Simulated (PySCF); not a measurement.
Gas-phase reaction: 2 Si(OH)4 + 6 Si → 2 H3SiOH + 3 Si2O2

Method: PySCF energies (xtb for GFN2) plus ideal-gas RRHO corrections (1 bar). † marks an energy on the PBE0/def2-TZVP geometry and frequencies; other levels use their own. 6-31G* has spherical d functions here. Open shells (unrestricted): Si (multiplicity 3); the rest are closed-shell singlets. GFN2 has no spin-polarisation term. Spin-orbit splitting is ignored; it lowers the true energy and changes the entropy of Si. B3LYP is the form with VWN-RPA correlation. H3SiOH, Si2O2: computed as isolated molecules; such fragments, hydroxides, amides, oligomers or adducts are transient or little studied in the gas.

| level | ΔH°(298 K), kJ |
|---|---|
| B3LYP/def2-TZVP† | -1847 |
| GFN2-xTB | … |
| HF/6-31G* | … |
| HF/def2-TZVP† | -1271 |
| M06-2X/def2-TZVP† | … |
| PBE0/def2-QZVP† | -1792 |
| PBE0/def2-TZVP | -1803 |
| r2SCAN/def2-TZVP† | … |
| ωB97M-V/def2-TZVP† | -1961 |
| ωB97X-V/def2-TZVP† | -1936 |

Task: Complete the blanks.

Result: 
- GFN2-xTB, ΔH°(298 K), kJ: -2310
- HF/6-31G*, ΔH°(298 K), kJ: -1225
- M06-2X/def2-TZVP†, ΔH°(298 K), kJ: -1912
- r2SCAN/def2-TZVP†, ΔH°(298 K), kJ: -1823
